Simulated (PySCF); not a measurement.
C2H4F, SMILES [CH2]CF, multiplicity 2.

Geometry: TPSSh-D3(BJ)/def2-TZVP. The isomer is the one that the SMILES or the coordinates give; other isomers of the formula were not compared.

These are r2SCAN/def2-TZVPD (PySCF) values and carry that method's errors.

Isolated molecule, no solvent.

Q: Estimate the frontier levels, dipole moment and polarisability. (The exact figures need the calculation; the answer reports its results.)

A: 
```
Item                                                                                                            Result
---------------------------------------------------------------------------------------------  -----------------------
α spin, highest occupied and lowest empty level                                                      -5.82 and 0.67 eV
β spin, highest occupied and lowest empty level                                                     -8.36 and -2.45 eV
dipole moment                                                                                                   1.92 D
quadrupole, principal values (traceless, Buckingham form, about the centre of nuclear charge)    -2.65, 0.45, 2.20 D·Å
mean static polarisability                                                                        28.8 bohr³ (4.27 Å³)
polarisability, principal values                                                                25.9, 28.2, 32.3 bohr³
⟨S²⟩                                                                                           0.757 (pure state 0.75)
```
